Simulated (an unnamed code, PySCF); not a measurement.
System: C₂HO₂, charge 0, doublet. C2HO2 (SMILES O=[C]C=O, doublet).
B3LYP-D3(BJ)/def2-TZVP minimum from the unnamed code:
```xyz
5

C      0.4147     0.5016     0.0051
C      0.0786    -0.8456    -0.0088
O      0.6406     1.6312     0.0168
O     -1.1265    -1.1808    -0.0119
H      0.9280    -1.5394    -0.0163
```
Charge 0, spin multiplicity 2.

Atomisation energy term by term, kcal/mol (programs: the unnamed code). Open shells are spin-unrestricted; no spin-orbit coupling. Cores are frozen in correlated methods. Rows without X2C or -DK are non-relativistic. CBS(X,Y): correlation extrapolated as X^-3, Hartree-Fock from the larger set. A bracket is a step between two methods taken in the basis named. '+ core + X2C': CCSD(T) terms for core correlation (cc-pwCVTZ) and scalar relativity (cc-pVTZ-DK). Where a partner has so few electrons that a lower coupled-cluster level is exact, that level stands in. The UHF reference of C2HO2 (O=[C]C=O, doublet) is spin-contaminated (<S^2> up to 0.10 over the pure value in the sets run).

| term | basis | kcal/mol |
|---|---|---|
| Hartree-Fock | cc-pVQZ | 347.85 |
| CCSD correlation | CBS(cc-pVTZ,cc-pVQZ) | 172.16 |
| (T) | CBS(cc-pVTZ,cc-pVQZ) | 17.63 |
| CCSDT(Q) - CCSD(T) | cc-pVDZ | 1.83 |
| core correlation | cc-pwCVTZ | 2.72 |
| scalar relativity | X2C, cc-pVTZ-DK | -0.62 |
| minus zero-point energy | Hessian by PySCF at B3LYP-D3(BJ)/def2-TZVP | -15.55 |
| sum: D0 |  | 526.0 |
